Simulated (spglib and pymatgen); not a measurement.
Lu$_{2}$CdSe$_{4}$ structure problem

```cif
data_Cd8Lu16Se32
_chemical_formula_sum 'Lu16 Cd8 Se32'
_space_group_name_H-M_alt 'Fd-3m :1'
_space_group_IT_number 227
_space_group_name_Hall 'F 4d 2 3 -1d'
_cell_length_a 11.54111
_cell_length_b 11.54111
_cell_length_c 11.54111
_cell_angle_alpha 90.000
_cell_angle_beta 90.000
_cell_angle_gamma 90.000
loop_
_atom_site_label
_atom_site_type_symbol
_atom_site_symmetry_multiplicity
_atom_site_Wyckoff_symbol
_atom_site_fract_x
_atom_site_fract_y
_atom_site_fract_z
_atom_site_occupancy
Lu1 Lu 16 c 0.12500 0.12500 0.12500 1
Cd1 Cd 8 b 0.50000 0.50000 0.50000 1
Se1 Se 32 e 0.36698 0.36698 0.36698 1
```

### Question
Which lines does a powder of this crystal give with Mo Kα radiation (λ = 0.71073 Å)?

### Answer
Simulated powder pattern, Mo Kα, λ = 0.71073 Å (kinematic, ideal powder, no thermal factors, no anomalous dispersion; the 30 strongest lines at most, above 1 %, up to 2θ = 45°):

```tsv
2θ (°)	I/Imax (%)	hkl
6.11	25	(111)
9.99	14	(220)
11.72	81	(311)
14.15	63	(400)
15.43	2.1	(331)
17.35	6.1	(422)
18.41	46	(511)+(333)
20.06	100	(440)
20.99	8.8	(531)
22.46	2.6	(620)
23.30	14	(533)
24.63	18	(444)
25.41	6.5	(551)+(711)
26.64	4.3	(642)
27.36	23	(553)+(731)
28.52	18	(800)
30.29	2.3	(822)+(660)
30.93	16	(751)+(555)
31.97	24	(840)
32.58	3.5	(911)+(753)
34.16	13	(931)
35.12	35	(844)
36.60	2.0	(862)+(10 2 0)
37.15	15	(951)+(773)
38.56	3.0	(953)
39.94	3.1	(775)+(11 1 1)
40.77	10	(880)
41.27	3.3	(955)+(971)
42.57	5.0	(973)+(11 3 3)
43.37	10	(884)+(12 0 0)
```

Structure: Materials Project mp-1103982, relaxed with DFT. Analysis: spglib and pymatgen, 0.01 Å.
